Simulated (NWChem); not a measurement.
```json
[
 {"": "A", "SMILES": "[NH2][AlH][NH2]", "formula": "AlN2H5", "geometry optimised at": "PBE0/def2-SVP"},
 {"": "B", "SMILES": "O=CC/C=C/F", "formula": "C4H5FO", "geometry optimised at": "PBE-D3(BJ)/def2-SVP"},
 {"": "C", "SMILES": "Cl[SiH](C=C)F", "formula": "C2H4ClFSi", "geometry optimised at": "PBE0/def2-SVP"},
 {"": "D", "SMILES": "C[O][Zn][NH2]", "formula": "CH5NOZn", "geometry optimised at": "PBE0/def2-SVP"}
]
```

Problem. Rank by dipole moment, lowest first, as NWChem gives it at B97-2/6-31G*. Flexible species stand in one conformer each, which need not be the lowest.

Solution. A (1.39 D), B (1.86 D), D (2.37 D), C (2.78 D)
